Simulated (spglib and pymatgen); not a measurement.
# ZrPRu in P-62m

```cif
data_P3Ru3Zr3
_chemical_formula_sum 'Zr3 P3 Ru3'
_space_group_name_H-M_alt 'P-62m'
_space_group_IT_number 189
_space_group_name_Hall 'P -6 -2'
_cell_length_a 6.45438
_cell_length_b 6.45438
_cell_length_c 3.80105
_cell_angle_alpha 90.000
_cell_angle_beta 90.000
_cell_angle_gamma 120.000
loop_
_atom_site_label
_atom_site_type_symbol
_atom_site_symmetry_multiplicity
_atom_site_Wyckoff_symbol
_atom_site_fract_x
_atom_site_fract_y
_atom_site_fract_z
_atom_site_occupancy
Zr1 Zr 3 f 0.00000 0.58407 0.00000 1
P1 P 2 d 0.33333 0.66667 0.50000 1
P2 P 1 a 0.00000 0.00000 0.00000 1
Ru1 Ru 3 g 0.75561 0.75561 0.50000 1
```

Question: What layers does a cut along (101) meet, and what is the surface unit cell?

Answer: Surface mesh 6.454 Å × 7.490 Å, angle 115.5°, area 43.63 Å². The stacking repeats (up to a lateral shift) every 3.143 Å. Layers (atoms within 0.1 Å grouped), per mesh:

```tsv
layer	height (Å)	atoms	gap to next (Å)
1	0.00	P	0.28
2	0.28	Ru	0.50
3	0.78	Zr	0.26
4	1.05	Ru	0.26
5	1.31	Zr	0.50
6	1.82	Ru	0.28
7	2.10	P	0.52
8	2.62	Zr P	0.52
```

Structure: Materials Project mp-1178620, relaxed with DFT. Analysis: spglib and pymatgen, 0.01 Å.
